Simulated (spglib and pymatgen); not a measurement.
Space group C2/m (No. 12); a = 17.7979 Å, b = 3.2923 Å, c = 8.5459 Å, α = 90.00°, β = 104.34°, γ = 90.00°

```
atom  site  symmetry       x       y       z
----  ----  --------  ------  ------  ------
Rb      2b       2/m  0.0000  0.5000  0.0000
V       2c       2/m  0.5000  0.5000  0.5000
V       4i         m  0.2891  0.0000  0.1442
V       4i         m  0.3510  0.0000  0.5021
S       4i         m  0.1625  0.0000  0.0004
S       4i         m  0.2392  0.0000  0.6599
S       4i         m  0.0867  0.0000  0.3224
S       4i         m  0.4260  0.0000  0.3231
```

Q: Generate every atomic position in the conventional cell.

A: 28 atoms, in fractional coordinates:

| atom | x | y | z |
|---|---|---|---|
| Rb | 0.0000 | 0.5000 | 0.0000 |
| Rb | 0.5000 | 0.0000 | 0.0000 |
| V | 0.0000 | 0.0000 | 0.5000 |
| V | 0.5000 | 0.5000 | 0.5000 |
| V | 0.2109 | 0.5000 | 0.8558 |
| V | 0.2891 | 0.0000 | 0.1442 |
| V | 0.7109 | 0.0000 | 0.8558 |
| V | 0.7891 | 0.5000 | 0.1442 |
| V | 0.1490 | 0.5000 | 0.4979 |
| V | 0.3510 | 0.0000 | 0.5021 |
| V | 0.6490 | 0.0000 | 0.4979 |
| V | 0.8510 | 0.5000 | 0.5021 |
| S | 0.1625 | 0.0000 | 0.0004 |
| S | 0.3375 | 0.5000 | 0.9996 |
| S | 0.6625 | 0.5000 | 0.0004 |
| S | 0.8375 | 0.0000 | 0.9996 |
| S | 0.2392 | 0.0000 | 0.6599 |
| S | 0.2608 | 0.5000 | 0.3401 |
| S | 0.7392 | 0.5000 | 0.6599 |
| S | 0.7608 | 0.0000 | 0.3401 |
| S | 0.0867 | 0.0000 | 0.3224 |
| S | 0.4133 | 0.5000 | 0.6776 |
| S | 0.5867 | 0.5000 | 0.3224 |
| S | 0.9133 | 0.0000 | 0.6776 |
| S | 0.0740 | 0.5000 | 0.6769 |
| S | 0.4260 | 0.0000 | 0.3231 |
| S | 0.5740 | 0.0000 | 0.6769 |
| S | 0.9260 | 0.5000 | 0.3231 |

Structure: Materials Project mp-1104630, relaxed with DFT. Worked out with spglib and pymatgen to 0.01 Å.
